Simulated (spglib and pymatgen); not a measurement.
MgGeAs$_{2}$: one structure

A powder of MgGeAs$_{2}$ is tetragonal.

Simulated powder pattern, Cu Kα, λ = 1.54184 Å (kinematic, ideal powder, no thermal factors, no anomalous dispersion; the 18 strongest lines at most, above 1 %, up to 2θ = 90°):

```csv
2θ (°),I/Imax (%)
16.88,19
26.55,100
29.99,2.7
34.61,3.2
41.76,4.9
42.93,25
44.61,46
51.19,30
54.12,14
56.27,4.0
62.33,7.6
67.46,3.3
68.97,5.6
71.44,11
79.84,14
83.37,6.9
84.77,5.9
87.10,3.0
```

**Question.** What lattice and cell parameters give these lines?

**Answer.** Centring I, a = 5.959 Å, b = 5.959 Å, c = 11.106 Å, α = 90.00°, β = 90.00°, γ = 90.00°. Lines: 16.88° (101), 26.55° (112), 29.99° (200), 34.61° (211), 41.76° (213), 42.93° (220), 44.61° (204), 51.19° (312), 54.12° (116), 56.27° (321), 62.33° (400), 67.46° (008), 68.97° (332), 71.44° (316), 79.84° (424), 83.37° (228), 84.77° (512), 87.10° (336). The structure behind the pattern has space group I-42d (No. 122); the lines alone need not fix it.

Coordinates from mp-1016200 of the Materials Project (computed, not measured). Worked out with spglib and pymatgen to 0.01 Å.
